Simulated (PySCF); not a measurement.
Gas-phase reaction: 2 N + C5H8 (cyclic) = 2 HCN + C3H6 (propylene)

Method: PySCF energies (xtb for GFN2) plus ideal-gas RRHO corrections (1 bar). Table values come from the NASA 1993 polynomials. † marks an energy on the PBE0/def2-TZVP geometry and frequencies; other levels use their own. 6-31G* has spherical d functions here. Open shells (unrestricted): N (multiplicity 4); the rest are closed-shell singlets. GFN2 has no spin-polarisation term. The harmonic model lacks anharmonicity and excited electronic states, which grow with temperature; levels with a mode under 35 cm⁻¹ are left out. Internal rotation in C3H6 (propylene) is treated as a harmonic vibration of one conformer, which makes the entropy rough. The table's entry may be an old estimate for C5H8 (cyclic) (not checked at source).

ΔH° and ΔS° at 298 K: table -690 kJ, 72 J/K; GFN2-xTB -1262 kJ, 69 J/K; HF/6-31G* -198 kJ, 70 J/K; HF/def2-TZVP† -245 kJ, 71 J/K.

Task: With the heat capacities included, give log10 K at 600, 800, 1200, 1600, 1800 K for each.

Result: 
```csv
T (K),table,GFN2-xTB,HF/6-31G*,HF/def2-TZVP†
600,63.9,113.5,21.0,25.1
800,48.9,86.0,16.6,19.7
1200,33.8,58.5,12.3,14.3
1600,26.1,44.6,10.0,11.5
1800,23.6,40.0,9.2,10.6
```
Ten kJ in ΔG° is worth 0.87 decades in K at 600 K and 0.29 at 1800 K. Holding ΔH° and ΔS° at their 298 K values would give 23.8 (table), 40.2 (GFN2-xTB), 9.4 (HF/6-31G*) at 1800 K.
